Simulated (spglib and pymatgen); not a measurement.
The cell below is in an arbitrary setting: basis, origin, orientation and order of atoms are not standard.

```yaml
crystal:
  lattice:
    - [-2.76846, 0.00000, -2.76846]
    - [2.76846, 5.53692, 2.76846]
    - [2.76846, 0.00000, -2.76846]
  atoms:
    - { symbol: S, position: [0.87483, 0.89199, 0.89177] }
    - { symbol: S, position: [0.87483, 0.39199, 0.39177] }
    - { symbol: Tb, position: [0.37483, 0.39199, 0.89177] }
    - { symbol: Tb, position: [0.37483, 0.89199, 0.39177] }
```

### Question
What is the symmetry of this crystal? Give space group, standard cell and sites.

### Answer
Cubic, point group m-3m, Pearson symbol cF8, rock salt structure; the primitive cell holds 2 atoms. Sites, in one of the equivalent choices of origin:

Space group Fm-3m (No. 225); a = b = c = 5.537 Å, α = β = γ = 90.00°

```csv
atom,site,symmetry,x,y,z
Tb,4b,m-3m,0.5000,0.5000,0.5000
S,4a,m-3m,0.0000,0.0000,0.0000
```

Coordinates from mp-1610 of the Materials Project (computed, not measured). By spglib and pymatgen, symprec 0.01 Å.
